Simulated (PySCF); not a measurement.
Gas-phase reaction: AlH(CH₃)₂ + C₃H₈ = AlCH₃ + 2 C₂H₆

Method: PySCF energies plus ideal-gas RRHO corrections (1 bar). † marks an energy on the PBE0/def2-TZVP geometry and frequencies. All species are closed-shell singlets. B3LYP is the form with VWN-RPA correlation. Methyl groups turn as free rotors in AlH(CH₃)₂. AlH(CH₃)₂, AlCH₃: computed as isolated molecules; such fragments, hydroxides, amides, oligomers or adducts are transient or little studied in the gas. The harmonic model lacks anharmonicity and excited electronic states, which grow with temperature; levels with a mode under 35 cm⁻¹ are left out. Internal rotation in C₃H₈, C₂H₆ is treated as a harmonic vibration of one conformer, which makes the entropy rough.

ΔH° and ΔS° at 298 K: B3LYP/def2-TZVP† 99 kJ, 116 J/K; HF/def2-TZVP† 94 kJ, 116 J/K; PBE/def2-TZVP† 107 kJ, 116 J/K; PBE0/def2-SVP† 117 kJ, 116 J/K; ωB97X-V/def2-TZVP† 127 kJ, 116 J/K.

**Question.** With the heat capacities included, give log10 K (1 bar) at 500, 600, 800, 1400, 2500 K from B3LYP/def2-TZVP†, HF/def2-TZVP†, PBE/def2-TZVP†, PBE0/def2-SVP†, ωB97X-V/def2-TZVP†.

**Answer.** 
| T (K) | B3LYP/def2-TZVP† | HF/def2-TZVP† | PBE/def2-TZVP† | PBE0/def2-SVP† | ωB97X-V/def2-TZVP† |
|---|---|---|---|---|---|
| 500 | -4.3 | -3.8 | -5.1 | -6.2 | -7.3 |
| 600 | -2.6 | -2.2 | -3.3 | -4.2 | -5.1 |
| 800 | -0.6 | -0.3 | -1.1 | -1.8 | -2.4 |
| 1400 | 1.9 | 2.1 | 1.6 | 1.2 | 0.9 |
| 2500 | 3.2 | 3.3 | 3.1 | 2.9 | 2.6 |
